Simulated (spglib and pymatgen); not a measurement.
**Cs₃HgBr₅: a form to analyse**

This cell was written in a non-standard basis with a shifted origin.

```
CELL_PARAMETERS angstrom
      9.81866     8.62700    -5.57324
     -7.91029    -2.31261    18.70956
     13.82491     0.05857   -11.77858
ATOMIC_POSITIONS crystal
  Br 0.28273 0.15078 0.71949
  Br 0.91267 0.77726 0.84597
  Br 0.68637 0.15078 0.31585
  Br 0.78782 0.29285 0.15974
  Br 0.25788 0.08747 0.95436
  Br 0.54055 0.92228 0.78917
  Br 0.28273 0.27726 0.34597
  Br 0.31631 0.65078 0.81585
  Br 0.68637 0.27726 0.94233
  Br 0.25788 0.34057 0.70746
  Br 0.81122 0.63519 0.00208
  Br 0.34116 0.58747 0.45436
  Br 0.31631 0.77726 0.44233
  Br 0.54055 0.50576 0.87265
  Br 0.81122 0.79285 0.65974
  Br 0.05849 0.42228 0.28917
  Br 0.34116 0.84057 0.20746
  Br 0.05849 0.00576 0.37265
  Br 0.91267 0.65078 0.21949
  Br 0.78782 0.13519 0.50208
  Cs 0.59916 0.54481 0.41170
  Cs 0.48684 0.04668 0.14425
  Cs 0.99988 0.04481 0.91170
  Cs 0.48684 0.38136 0.97893
  Cs 0.65084 0.88136 0.47893
  Cs 0.65084 0.54668 0.64425
  Cs 0.99988 0.38323 0.75012
  Cs 0.59916 0.88323 0.25012
  Cs 0.11220 0.88136 0.01757
  Cs 0.11220 0.54668 0.18289
  Cs 0.94820 0.04668 0.68289
  Cs 0.94820 0.38136 0.51757
  Hg 0.16274 0.76632 0.13321
  Hg 0.16274 0.66172 0.52861
  Hg 0.43630 0.26632 0.63321
  Hg 0.43630 0.16172 0.02861
```

**Question.** Determine the space group and list the independent atoms.

**Answer.** Orthorhombic, point group mmm, Pearson symbol oP36; the primitive cell holds 36 atoms. Sites, in one of the equivalent choices of origin:

Space group Pnma (No. 62); a = 9.386 Å, b = 11.313 Å, c = 14.209 Å, α = 90.00°, β = 90.00°, γ = 90.00°

| atom | site | symmetry | x | y | z |
|---|---|---|---|---|---|
| Cs | 4c | .m. | 0.4192 | 0.2500 | 0.4504 |
| Cs | 8d | 1 | 0.4173 | 0.0193 | 0.1680 |
| Hg | 4c | .m. | 0.1977 | 0.7500 | 0.3868 |
| Br | 4c | .m. | 0.1712 | 0.2500 | 0.2383 |
| Br | 8d | 1 | 0.1868 | 0.0482 | 0.9350 |
| Br | 4c | .m. | 0.0417 | 0.2500 | 0.5090 |
| Br | 4c | .m. | 0.1234 | 0.7500 | 0.2084 |

Coordinates from mp-1202741 of the Materials Project (computed, not measured). By spglib and pymatgen, symprec 0.01 Å.
